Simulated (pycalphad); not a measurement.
All values are pycalphad results on the COST 507 light-alloy database (1999) (1 atm), not direct measurements. The database dates from 1999; later assessments differ in places, in temperatures and in the compounds included. Phase fractions are per mole of atoms.

**Question.** Give the equilibrium state of Al-2.48Ta (at.%) at 852 °C.

**Answer.** liquid, fraction 0.903, with 0.07 Ta at.%; AL3M_D022, fraction 0.097, with 25.0 Ta at.%.

**Question.** Give the equilibrium state of Al-2.48Ta (at.%) at 652 °C.

**Answer.** 
```
T = 925.00 K, P = 101325 Pa, N = 1 mol of atoms
G = -40351 J/mol, H = 14612 J/mol, S = 59.42 J/(mol K)  (SER reference)
chemical potentials (J/mol): Al -37348, Ta -158457
phase             fraction      x(Al)      x(Ta)
FCC_A1              0.9038     0.9992   0.000825
AL3M_D022           0.0962     0.7500     0.2500
```

Database names, with the compositions (at.%) that they take in these runs: AL3M_D022: Al 75 Ta 25. FCC_A1 is fcc.
